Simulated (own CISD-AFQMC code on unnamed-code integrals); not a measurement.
Series Al-XY, Y = fluoro, computed as singlets and as triplets. All species are isolated molecules in the gas phase. One relaxed conformer stands for each flexible species; it need not be the lowest. Strings in code marks are SMILES.

Quantity: adiabatic spin-state energy, in eV. The DFT solution of `[F][Al-][AlH2]` is unstable or spin-contaminated; the geometry comes from it. HF references are unrestricted for open shells and restricted for singlets. AFQMC values (own CISD-AFQMC code on the program integrals) carry a statistical error of up to ±0.014 eV (one standard error) and the bias of the phaseless constraint.

Case: `[F][Al-][AlH2]`: multiplicity 3 minus multiplicity 1. The other species in the difference include `[F][Al-][AlH2]` (charge -1, multiplicity 1). Geometry of `[AlH2][Al-][F]` (charge -1, multiplicity 3, Å):

```xyz
5

F      2.8209     0.5151    -0.0242
Al     1.5722    -0.6356     0.1299
Al    -0.8812    -0.0487    -0.0097
H     -1.5491     1.4124    -0.2470
H     -1.9628    -1.2432     0.1510
```

Give the adiabatic spin-state energy at the level frozen-core phaseless AFQMC with a CISD trial state/aug-cc-pVDZ // PBE0-D3(BJ)/def2-TZVPD (own CISD-AFQMC code on the program integrals).

0.256 eV.
